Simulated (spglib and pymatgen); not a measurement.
Simulated powder pattern, Fe Kα, λ = 1.93735 Å (kinematic, ideal powder, no thermal factors, no anomalous dispersion; the 14 strongest lines at most, above 1 %, up to 2θ = 90°):

```json
[
 {"2θ (°)": "38.52", "I/Imax (%)": "31"},
 {"2θ (°)": "39.95", "I/Imax (%)": "20"},
 {"2θ (°)": "47.05", "I/Imax (%)": "50"},
 {"2θ (°)": "48.67", "I/Imax (%)": "51"},
 {"2θ (°)": "54.89", "I/Imax (%)": "78"},
 {"2θ (°)": "55.25", "I/Imax (%)": "100"},
 {"2θ (°)": "56.32", "I/Imax (%)": "34"},
 {"2θ (°)": "56.34", "I/Imax (%)": "31"},
 {"2θ (°)": "56.70", "I/Imax (%)": "16"},
 {"2θ (°)": "62.37", "I/Imax (%)": "31"},
 {"2θ (°)": "81.61", "I/Imax (%)": "11"},
 {"2θ (°)": "81.65", "I/Imax (%)": "15"},
 {"2θ (°)": "82.55", "I/Imax (%)": "16"},
 {"2θ (°)": "82.57", "I/Imax (%)": "16"}
]
```

Question: To which candidate does the pattern belong?
A) Sm2Ga2Co15, R-3m, hexagonal axes (No. 166), a = b = 8.4068 Å, c = 12.3156 Å, α = β = 90.00°, γ = 120.00°
B) Sm(CoB)4, P4₂/n, origin choice 1 (No. 86), a = b = 6.9748 Å, c = 3.7722 Å, α = β = γ = 90.00°
C) Sm6GaCo2, Immm (No. 71), a = 9.4262 Å, b = 9.7879 Å, c = 10.0275 Å, α = β = γ = 90.00°
D) SmAlGa, P-6m2 (No. 187), a = b = 4.2722 Å, c = 4.2431 Å, α = β = 90.00°, γ = 120.00°

Answer: A, Sm2Ga2Co15, R-3m, hexagonal axes (No. 166), a = b = 8.4068 Å, c = 12.3156 Å, α = β = 90.00°, γ = 120.00°

Other candidates: Sm6GaCo2, DFT-relaxed, Materials Project mp-1005689; Sm(CoB)4, DFT-relaxed, Materials Project mp-1105839; SmAlGa, DFT-relaxed, Materials Project mp-1219103.

The structure is the DFT-relaxed one (GGA, GGA+U or r2SCAN) of Materials Project entry mp-1188906. Worked out with spglib and pymatgen to 0.01 Å.
